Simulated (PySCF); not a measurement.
Gas-phase reaction: 2 SiHBr3 + Br2 + Si2H6 = 4 SiH2Br2

Method: PySCF energies plus ideal-gas RRHO corrections (1 bar). † marks an energy on the PBE0/def2-TZVP geometry and frequencies; other levels use their own. MP2 and CCSD(T) freeze the core. All species are closed-shell singlets. B3LYP is the form with VWN-RPA correlation. Br: all electrons, no relativistic terms. MP2 isn't extrapolated to the basis-set limit; its ΔH°(298 K) is -283.4 kJ in def2-SVP and -289.7 kJ in def2-TZVPP. CCSD(T) isn't extrapolated to the basis-set limit; its ΔH°(298 K) is -263.5 kJ in def2-SVP and -270.4 kJ in def2-TZVPP. The harmonic model lacks anharmonicity and excited electronic states, which grow with temperature; levels with a mode under 35 cm⁻¹ are left out. Internal rotation in Si2H6 is treated as a harmonic vibration of one conformer, which makes the entropy rough. Soft modes under 120 cm⁻¹ make the harmonic entropy rough for SiHBr3, SiH2Br2.

```csv
level,"ΔE electronic, kJ","ΔH°(298 K), kJ","ΔS°(298 K), J/K","ΔG°(2000 K), kJ"
B3LYP/def2-TZVP†,-264,-260,23,-288
CCSD(T)/def2-SVP†,-268,-263,23,-291
MP2/def2-TZVPP†,-294,-290,23,-318
PBE/def2-SVP,-237,-233,22,-259
PBE/def2-TZVP†,-245,-241,23,-269
PBE0/def2-QZVP†,-264,-260,23,-288
PBE0/def2-SVP†,-259,-254,23,-282
PBE0/def2-TZVP,-265,-261,23,-288
ωB97X-V/def2-TZVP†,-272,-267,23,-295
```
ΔH° is lowest at MP2/def2-TZVPP† and highest at PBE/def2-SVP. No reference value is set beside these.
